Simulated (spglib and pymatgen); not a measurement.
Total pair distribution g(r) of the ideal crystal, all pairs weighted alike, broadened by a Gaussian of σ = 0.08 Å:

```
r (Å) | g(r)
      2.4 |  0.00
      2.5 |  0.06
      2.6 | ####### 1.17
      2.7 | ############################## 4.72
      2.8 | ########################## 4.01
      2.9 | ##### 0.72
      3.0 |  0.03
      3.1 |  0.01
      3.2 | # 0.19
      3.3 | ######## 1.22
      3.4 | ########## 1.63
      3.5 | ### 0.46
      3.6 |  0.05
      3.7 | ## 0.28
      3.8 | ####### 1.07
      3.9 | ############# 2.03
      4.0 | ########## 1.55
      4.1 | ## 0.36
      4.2 | ##### 0.73
      4.3 | ################ 2.51
      4.4 | ###################### 3.52
      4.5 | ######### 1.47
      4.6 | ### 0.45
      4.7 | ######## 1.19
      4.8 | ###### 0.98
      4.9 | # 0.18
      5.0 | # 0.15
      5.1 | ######## 1.24
      5.2 | ############## 2.20
      5.3 | ##### 0.86
      5.4 | ### 0.44
      5.5 | #### 0.68
      5.6 | ### 0.51
      5.7 | #### 0.63
      5.8 | ## 0.29
      5.9 |  0.03
      6.0 | # 0.11
```

Pick the candidate that matches the pair distribution.
A) CrGe, P2₁3 (No. 198), a = b = c = 4.7675 Å, α = β = γ = 90.00°
B) TaI4, P-1 (No. 2), a = 7.3316 Å, b = 10.8689 Å, c = 11.0205 Å, α = 80.57°, β = 88.95°, γ = 74.94°
C) CdI2, R3m, hexagonal axes (No. 160), a = b = 4.2906 Å, c = 131.0520 Å, α = β = 90.00°, γ = 120.00°
D) CrI2, C2/m (No. 12), a = 7.8709 Å, b = 3.9470 Å, c = 8.0964 Å, α = γ = 90.00°, β = 115.40°

D, CrI2, C2/m (No. 12), a = 7.8709 Å, b = 3.9470 Å, c = 8.0964 Å, α = γ = 90.00°, β = 115.40°

Other candidates: CrGe, DFT-relaxed, Materials Project mp-20861; CdI2, DFT-relaxed, Materials Project mp-1188728; TaI4, DFT-relaxed, Materials Project mp-567537.

Coordinates from mp-27215 of the Materials Project (computed, not measured). (spglib and pymatgen; tolerance 0.01 Å.)
